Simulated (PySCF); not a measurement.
Gas-phase reaction: 3 NH3 + 5 NH + i-Si4H10 → 4 SiH2(NH2)2

Computed with PySCF and rigid-rotor harmonic-oscillator thermochemistry at 1 bar. † marks an energy on the PBE0/def2-TZVP geometry and frequencies; other levels use their own. MP2 freezes the core. 6-31G* has spherical d functions here. Open shells (unrestricted): NH (multiplicity 3); the rest are closed-shell singlets. B3LYP is the form with VWN-RPA correlation. SiH2(NH2)2: computed as isolated molecules; such fragments, hydroxides, amides, oligomers or adducts are transient or little studied in the gas. MP2 isn't extrapolated to the basis-set limit.

```
level            ΔH°(298 K), kJ
---------------  --------------
B3LYP/6-31G*              -2191
HF/6-31G*                 -1430
MP2/def2-TZVPP†               ?
PBE/def2-SVP              -2347
PBE/def2-TZVP†                ?
PBE0/def2-TZVP                ?
```

### Question
Complete the blanks.

### Answer

- MP2/def2-TZVPP†, ΔH°(298 K), kJ: -2486
- PBE/def2-TZVP†, ΔH°(298 K), kJ: -2369
- PBE0/def2-TZVP, ΔH°(298 K), kJ: -2318
